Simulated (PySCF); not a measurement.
SnHF2Br, SMILES [F][SnH]([F])[Br].

Geometry optimised at B3LYP-D3(BJ)/def2-SVP. The structure was generated by enumeration; whether it is a known compound was not checked. The def2 effective core potentials stand for the cores of Sn; spin–orbit coupling is left out.

Two levels are set side by side: PBE/def2-TZVP (PySCF) and r2SCAN/def2-TZVP (PySCF). Same geometry, gas phase. Differences are taken from unrounded values.

```tsv
quantity	r2SCAN	PBE	PBE minus r2SCAN
orbital gap (eV)	4.92	4.36	-0.56
highest occupied level (eV)	-8.27	-7.91	0.36
lowest empty level (eV)	-3.35	-3.55	-0.20
dipole moment (D)	2.90	2.79	-0.11
mean polarisability (bohr³)	54.8	56.8	2.0
```

Rough cost on one machine, each run with all the roots and properties that it gave: r2SCAN against PBE about 3 times.
